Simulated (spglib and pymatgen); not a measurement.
```cif
data_BCaPd3
_chemical_formula_sum 'Ca1 B1 Pd3'
_space_group_name_H-M_alt 'Pm-3m'
_space_group_IT_number 221
_space_group_name_Hall '-P 4 2 3'
_cell_length_a 4.27842
_cell_length_b 4.27842
_cell_length_c 4.27842
_cell_angle_alpha 90.000
_cell_angle_beta 90.000
_cell_angle_gamma 90.000
loop_
_atom_site_label
_atom_site_type_symbol
_atom_site_symmetry_multiplicity
_atom_site_Wyckoff_symbol
_atom_site_fract_x
_atom_site_fract_y
_atom_site_fract_z
_atom_site_occupancy
Ca1 Ca 1 b 0.50000 0.50000 0.50000 1
B1 B 1 a 0.00000 0.00000 0.00000 1
Pd1 Pd 3 d 0.00000 0.00000 0.50000 1
```

Problem. Describe the stacking of atomic layers parallel to (111) and the surface mesh of an ideal cut.

Solution. Surface mesh 6.051 Å × 6.051 Å, angle 120.0°, area 31.70 Å². The stacking repeats (up to a lateral shift) every 2.470 Å. Layers (atoms within 0.1 Å grouped), per mesh:

```
layer  height (Å)   atoms  gap to next (Å)
-----  ----------  ------  ---------------
1            0.00       B             1.24
2            1.24  Ca Pd3             1.24
```

Structure: Materials Project mp-1206909, relaxed with DFT. By spglib and pymatgen, symprec 0.01 Å.
